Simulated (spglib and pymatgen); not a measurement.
```cif
data_As4Ba2Co4
_chemical_formula_sum 'Ba2 Co4 As4'
_space_group_name_H-M_alt 'I4/mmm'
_space_group_IT_number 139
_space_group_name_Hall '-I 4 2'
_cell_length_a 4.00194
_cell_length_b 4.00194
_cell_length_c 12.39121
_cell_angle_alpha 90.000
_cell_angle_beta 90.000
_cell_angle_gamma 90.000
loop_
_atom_site_label
_atom_site_type_symbol
_atom_site_symmetry_multiplicity
_atom_site_Wyckoff_symbol
_atom_site_fract_x
_atom_site_fract_y
_atom_site_fract_z
_atom_site_occupancy
Ba1 Ba 2 a 0.00000 0.00000 0.00000 1
Co1 Co 4 d 0.00000 0.50000 0.25000 1
As1 As 4 e 0.00000 0.00000 0.34292 1
```

**Question.** Decompose the zone-centre vibrations into irreducible representations and say which are IR or Raman active.

**Answer.** Point group 4/mmm, 5 atoms in the primitive cell, 15 modes. Γ = A1g + B1g + 2Eg + 3A2u + 3Eu. Acoustic: A2u + Eu. IR active: 2A2u + 2Eu. Raman active: A1g + B1g + 2Eg. Silent: none. (Labels as in phonopy's character tables, standard setting.)

**Question.** Can this crystal be polar, piezoelectric or chiral, and how many independent tensor components has it?

**Answer.** 
```
Item                                                                                   Result
------------------------  -------------------------------------------------------------------
Point group                                                                             4/mmm
Centre of inversion                                                                       yes
Chiral (Sohncke) group                                                                     no
Spontaneous polarisation                                                            forbidden
Dielectric tensor                                       2 independent; non-zero ε11, ε22, ε33
Piezoelectric tensor                                                                 all zero
Elastic tensor            6 independent; non-zero C11, C12, C13, C22, C23, C33, C44, C55, C66
```

(Cartesian frame: a along x, b in the xy plane; Voigt indices.)

The structure is the DFT-relaxed one (GGA, GGA+U or r2SCAN) of Materials Project entry mp-20563. Worked out with spglib and pymatgen to 0.01 Å.
